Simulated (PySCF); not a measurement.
Computed shifts of a molecule C3H9Al, PBE/pcSseg-1 (PySCF), GIAO, gas phase, equivalent atoms averaged, in ppm (number of nuclei): ¹H: 6.00 (2), 1.64 (6), 0.52 (1). ¹³C: 26.4 (1), 23.4 (2). References: ¹H against TMS (σ = 31.49 ppm); ¹³C against TMS (σ = 182.0 ppm), references at their B3LYP-D3(BJ)/def2-TZVP geometries, non-relativistic. The structure is a stationary point at PBE0-D3(BJ)/def2-SVP. One conformer was computed; it need not be the lowest.

### Question
Pick the molecule that these values belong to.
(A) C[CH](C)[AlH2]
(B) CC[CH2][AlH2]
(C) [CH3][Al]([CH3])[CH3]
(D) C[CH2][AlH][CH3]

### Answer
A, C[CH](C)[AlH2]
